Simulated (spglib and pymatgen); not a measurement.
# WO$_{3}$: a form to analyse

```cif
data_O6W2
_chemical_formula_sum 'W2 O6'
_space_group_name_H-M_alt 'Pmma'
_space_group_IT_number 51
_space_group_name_Hall '-P 2a 2a'
_cell_length_a 7.72025
_cell_length_b 3.85969
_cell_length_c 3.86677
_cell_angle_alpha 90.000
_cell_angle_beta 90.000
_cell_angle_gamma 90.000
loop_
_atom_site_label
_atom_site_type_symbol
_atom_site_symmetry_multiplicity
_atom_site_Wyckoff_symbol
_atom_site_fract_x
_atom_site_fract_y
_atom_site_fract_z
_atom_site_occupancy
W1 W 2 e 0.75000 0.00000 0.01078 1
O1 O 2 f 0.25000 0.50000 0.01034 1
O2 O 2 e 0.25000 0.00000 0.50336 1
O3 O 2 a 0.00000 0.00000 0.00000 1
```

Compute the powder pattern for Cu Kα radiation (λ = 1.54184 Å).

Simulated powder pattern, Cu Kα, λ = 1.54184 Å (kinematic, ideal powder, no thermal factors, no anomalous dispersion; the 30 strongest lines at most, above 1 %, up to 2θ = 90°):

| 2θ (°) | d (Å) | I/Imax (%) | hkl |
|---|---|---|---|
| 23.00 | 3.867 | 50 | (001) |
| 23.04 | 3.860 | 100 | (200)+(010) |
| 32.78 | 2.732 | 57 | (011)+(201) |
| 32.81 | 2.729 | 28 | (210) |
| 40.45 | 2.230 | 22 | (211) |
| 47.00 | 1.933 | 9.9 | (002) |
| 47.09 | 1.930 | 20 | (400)+(020) |
| 52.97 | 1.729 | 21 | (012)+(202) |
| 53.03 | 1.727 | 21 | (401)+(021) |
| 53.05 | 1.726 | 21 | (410)+(220) |
| 58.50 | 1.578 | 12 | (212) |
| 58.56 | 1.576 | 24 | (411)+(221) |
| 68.72 | 1.366 | 12 | (402)+(022) |
| 68.79 | 1.365 | 6.1 | (420) |
| 73.47 | 1.289 | 1.9 | (003) |
| 73.55 | 1.288 | 16 | (412)+(222) |
| 73.60 | 1.287 | 8.0 | (421) |
| 73.62 | 1.287 | 2.0 | (600) |
| 73.63 | 1.287 | 2.0 | (030) |
| 78.19 | 1.223 | 5.2 | (013)+(203) |
| 78.31 | 1.221 | 2.7 | (601) |
| 78.32 | 1.221 | 2.7 | (031) |
| 78.33 | 1.221 | 2.7 | (610) |
| 78.34 | 1.221 | 2.7 | (230) |
| 82.82 | 1.165 | 3.5 | (213) |
| 82.95 | 1.164 | 3.6 | (611) |
| 82.96 | 1.164 | 3.6 | (231) |
| 87.49 | 1.115 | 6.4 | (422) |

Structure: Materials Project mp-715923, relaxed with DFT. Worked out with spglib and pymatgen to 0.01 Å.
